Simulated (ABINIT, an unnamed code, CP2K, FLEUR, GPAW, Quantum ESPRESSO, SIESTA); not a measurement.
**Code comparison for a (001) slab of Ti (cut from a parent of space group no. 194; 4 atoms in the cell)**

Self-consistent single point, at a second geometry (lattice scaled in the plane by 0.98). First geometry:

```
CELL_PARAMETERS angstrom
      2.93221     0.00000     0.00000
     -1.46610     2.53937     0.00000
      0.00000     0.00000    16.96130
ATOMIC_POSITIONS crystal
  Ti 0.33333 0.66667 0.29479
  Ti 0.66667 0.33333 0.43160
  Ti 0.33333 0.66667 0.56841
  Ti 0.66667 0.33333 0.70521
```

Shared settings, as the unnamed code writes them: kpoints.mp_grid.grid = 9 9 1; scf.occupations.method = gaussian; scf.occupations.width = 0.02 Ry. Potentials and cutoffs stand in the table.

```csv
code,model,ΔF from the first geometry (meV/atom),largest force (eV/Å),cutoff
SIESTA,"GGA PBE, numerical atomic orbitals DZP, PseudoDojo PBE standard norm-conserving potentials (rewritten from UPF to PSML)",-8.0,0.576,grid 300 Ry
GPAW,"PBE, GPAW PAW datasets PBE (gpaw-data 1.0.1)",-0.4,0.573,850 eV
FLEUR,"PBE, all-electron FLAPW (FLEUR, film geometry), scalar-relativistic valence",–,0.572,Kmax 4.1 1/bohr
ABINIT,"PBE, PAW (JTH v2.0 PBE PAW)",-1.1,0.577,30 Ha
CP2K,"PBE, GPW, TZVP-MOLOPT-SR-GTH basis, GTH-PBE potentials (GTH_POTENTIALS)",-0.7,0.577,grid 600 Ry
unnamed code,"PBE, default PAW files",-2.1,0.573,30.9 Ry
Quantum ESPRESSO,"PBE, PseudoDojo standard norm-conserving (PBE) pseudopotentials",-1.8,0.574,85 Ry
```

Size of the force on each atom (eV/Å): Sizes of forces hide their directions.

```tsv
code	Ti1	Ti2	Ti3	Ti4
SIESTA	0.261	0.576	0.575	0.261
GPAW	0.207	0.573	0.573	0.207
FLEUR	0.210	0.572	0.572	0.210
ABINIT	0.212	0.577	0.577	0.212
CP2K	0.214	0.577	0.577	0.214
unnamed code	0.227	0.573	0.573	0.227
Quantum ESPRESSO	0.224	0.574	0.574	0.224
```

A dash marks a value that a program does not give, or that is left out as unsure.

On the unnamed code's run: spin polarisation is off.

The spread over the programs that give each value: ΔF from the first geometry within 7.6 meV/atom; largest force within 0.005 eV/Å.

SIESTA and CP2K use small atom-centred bases, whose incompleteness enters pressures, forces and empty levels differently from a plane-wave cutoff. FLEUR treats all electrons, but the usual bases taken here (sphere radii, linearisation, local orbitals, empty states) were not tested for convergence, so the values are no reference for the others.

The starting cell comes from a database of computed structures (which also holds hypothetical and non-ambient phases and stackings), without a prior relaxation at this level. The slab is cut from that crystal, and its faces are unrelaxed. Its lattice was rescaled in the plane by a random factor within 2.5 % of one. For this run, on top of that: lattice scaled in the plane by 0.98.

Keys are those of the unnamed code.
